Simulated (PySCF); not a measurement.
Gas-phase reaction: 4 SiHF + SiF4 ⇌ 4 SiHF2 + Si

Method: PySCF energies (xtb for GFN2) plus ideal-gas RRHO corrections (1 bar). † marks an energy on the PBE0/def2-TZVP geometry and frequencies; other levels use their own. MP2 and CCSD(T) freeze the core. 6-31G* has spherical d functions here. Open shells (unrestricted): SiHF2 (multiplicity 2), Si (multiplicity 3); the rest are closed-shell singlets. GFN2 has no spin-polarisation term. Spin-orbit splitting is ignored; it lowers the true energy and changes the entropy of Si. B3LYP is the form with VWN-RPA correlation. SiHF, SiHF2: computed as isolated molecules; such fragments, hydroxides, amides, oligomers or adducts are transient or little studied in the gas. MP2 isn't extrapolated to the basis-set limit. CCSD(T) isn't extrapolated to the basis-set limit.

```csv
level,"ΔH°(298 K), kJ"
B3LYP/6-31G*,(withheld)
CCSD(T)/def2-TZVPP†,(withheld)
GFN2-xTB,458
HF/6-31G*,126
MP2/def2-TZVPP†,(withheld)
PBE/def2-SVP,279
PBE/def2-TZVP†,269
PBE0/def2-SVP†,(withheld)
r2SCAN/def2-TZVP†,204
```

Complete the blanks.


- B3LYP/6-31G*, ΔH°(298 K), kJ: 312
- CCSD(T)/def2-TZVPP†, ΔH°(298 K), kJ: 324
- MP2/def2-TZVPP†, ΔH°(298 K), kJ: 271
- PBE0/def2-SVP†, ΔH°(298 K), kJ: 263
